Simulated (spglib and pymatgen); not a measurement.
```cif
data_Mn2Sn2Te8Tl4
_chemical_formula_sum 'Mn2 Tl4 Sn2 Te8'
_space_group_name_H-M_alt 'I-42m'
_space_group_IT_number 121
_space_group_name_Hall 'I -4 2'
_cell_length_a 8.67942
_cell_length_b 8.67942
_cell_length_c 7.10090
_cell_angle_alpha 90.000
_cell_angle_beta 90.000
_cell_angle_gamma 90.000
loop_
_atom_site_label
_atom_site_type_symbol
_atom_site_symmetry_multiplicity
_atom_site_Wyckoff_symbol
_atom_site_fract_x
_atom_site_fract_y
_atom_site_fract_z
_atom_site_occupancy
Mn1 Mn 2 b 0.00000 0.00000 0.50000 1
Tl1 Tl 4 c 0.00000 0.50000 0.00000 1
Sn1 Sn 2 a 0.00000 0.00000 0.00000 1
Te1 Te 8 i 0.17605 0.17605 0.25370 1
```

Task: Which lines does a powder of this crystal give with Mo Kα radiation (λ = 0.71073 Å)?

Result: Simulated powder pattern, Mo Kα, λ = 0.71073 Å (kinematic, ideal powder, no thermal factors, no anomalous dispersion; the 30 strongest lines at most, above 1 %, up to 2θ = 45°):

| 2θ (°) | I/Imax (%) | hkl |
|---|---|---|
| 6.64 | 5.8 | (110) |
| 9.39 | 15 | (200) |
| 11.98 | 58 | (211) |
| 13.28 | 18 | (112) |
| 13.30 | 49 | (220) |
| 14.86 | 100 | (202) |
| 14.88 | 26 | (310) |
| 17.61 | 14 | (222) |
| 18.85 | 6.9 | (400) |
| 20.26 | 14 | (213) |
| 20.28 | 21 | (411) |
| 21.10 | 23 | (420) |
| 22.13 | 24 | (402) |
| 23.10 | 11 | (004) |
| 23.13 | 20 | (332) |
| 24.09 | 18 | (422) |
| 26.11 | 10.0 | (413) |
| 26.74 | 15 | (224) |
| 26.77 | 8.5 | (512) |
| 27.58 | 10 | (314) |
| 27.62 | 8.4 | (530) |
| 28.44 | 12 | (600) |
| 29.23 | 6.0 | (442) |
| 31.48 | 14 | (424) |
| 32.24 | 22 | (622) |
| 36.27 | 7.7 | (206) |
| 36.31 | 7.3 | (534) |
| 36.33 | 10 | (642) |
| 36.95 | 10 | (604) |
| 40.06 | 7.1 | (802) |

Coordinates from mp-569859 of the Materials Project (computed, not measured). Worked out with spglib and pymatgen to 0.01 Å.
